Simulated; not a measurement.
# Computed paths: O vacancy in amorphous Si27O24N20 (a melt-quenched model of 71 atoms), charge state +2

System: O vacancy in amorphous Si27O24N20 (a melt-quenched model of 71 atoms) (charge state +2). Method: PBE, PAW (plane waves to 420 eV).

71-site cell at the glass model's own volume, the Γ point alone, smearing 0.01 eV, spin-restricted, no finite-size correction. Energies are static. This is one neighbourhood of one small, fast-quenched model, and the added charge may sit on a native defect of the glass. The charge state is imposed; whether it is stable for some Fermi level was not computed. Forms of the defect that were not tried may lie lower. At one site or more, about 2.0 hole(s) lie at energies of the host's valence band, so they may not be on the defect. On the k-point mesh the defect's levels are only partly filled at one site or more.

Barriers: single points on a 2×2×2 k-point mesh shifted by half a step at the bands' geometries.

```csv
Route,Start site over the lowest site run (eV),Hop (Å),Forward barrier (eV),Backward barrier (eV),Neighbours at the start,Neighbours at the saddle,Saddle order,"Forward, on the band's own sampling (eV)"
a nearby O atom hops onto the vacant site,2.12,1.18,0.34,2.46,2 Si at 1.71 Å,"Si at 1.72, Si at 2.01 Å",not checked,0.33
```

Paths come from nudged elastic bands with a climbing image.   A further band (a nearby O atom hops onto the vacant site, 3.07 Å) gave 4.47 eV forward on its own sampling, 6.61 eV above the lowest site run, but a shoulder points to a second hump between its images, so it is not taken as a result. A further band (a nearby O atom hops onto the vacant site, 2.83 Å) gave 7.15 eV forward on its own sampling, 9.29 eV above the lowest site run, but at one of its points the charge lies in the host's bands or the defect's levels are part-filled, so it is not taken as a result.
